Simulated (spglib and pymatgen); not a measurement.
## YbNbO4: one structure

Space group C2/c (No. 15); a = 7.436 Å, b = 10.946 Å, c = 5.254 Å, α = γ = 90.00°, β = 134.18°

| atom | site | symmetry | x | y | z |
|---|---|---|---|---|---|
| Yb | 4e | 2 | 0.0000 | 0.3744 | 0.2500 |
| Nb | 4e | 2 | 0.0000 | 0.1211 | 0.7500 |
| O | 8f | 1 | 0.3215 | 0.2822 | 0.3123 |
| O | 8f | 1 | 0.2405 | 0.0306 | 0.1787 |

Task: Treat the ions as point charges Yb +3, Nb +5, O -2: what are the Madelung potentials and the lattice sum per formula unit?

Result: Ewald energy -270.60 eV per YbNbO4 (-26109 kJ/mol). Potentials: Yb (4e) -32.33 V, Nb (4e) -50.92 V, O (8f at 0.321, 0.282, 0.312) 23.48 V, O (8f at 0.241, 0.031, 0.179) 23.92 V (zero of potential: the cell average). This is the point-charge term alone, without repulsion, polarisation or covalency.

The structure is the DFT-relaxed one (GGA, GGA+U or r2SCAN) of Materials Project entry mp-5466. Analysis: spglib and pymatgen, 0.01 Å.
